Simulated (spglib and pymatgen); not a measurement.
Space group P6₃/mmc (No. 194); a = 4.656 Å, b = 4.656 Å, c = 23.783 Å, α = 90.00°, β = 90.00°, γ = 120.00°

| atom | site | symmetry | x | y | z |
|---|---|---|---|---|---|
| Ce | 4f | 3m. | 0.3333 | 0.6667 | 0.0748 |
| Ce | 2c | -6m2 | 0.3333 | 0.6667 | 0.2500 |
| Sb | 4f | 3m. | 0.6667 | 0.3333 | 0.1531 |
| Sb | 2a | -3m. | 0.0000 | 0.0000 | 0.0000 |
| Au | 4e | 3m. | 0.0000 | 0.0000 | 0.1871 |

Q: Which reflections appear in the electron diffraction pattern down [100]?

A: one of each Friedel pair, out to 0.35 1/Å (kinematic intensities, thin crystal, no double diffraction; above 0.5 % of the strongest):

```tsv
hkl	g (1/Å)	d (Å)	I (%)
002	0.084	11.891	7.9
011	0.252	3.976	3.2
0 1 -1	0.252	3.976	3.2
006	0.252	3.964	3.1
012	0.262	3.819	0.5
0 1 -2	0.262	3.819	0.5
013	0.278	3.594	2.4
0 1 -3	0.278	3.594	2.4
014	0.300	3.337	14
0 1 -4	0.300	3.337	14
015	0.325	3.076	100
0 1 -5	0.325	3.076	100
008	0.336	2.973	15
016	0.354	2.827	60
0 1 -6	0.354	2.827	60
```

Structure: Materials Project mp-569941, relaxed with DFT. By spglib and pymatgen, symprec 0.01 Å.
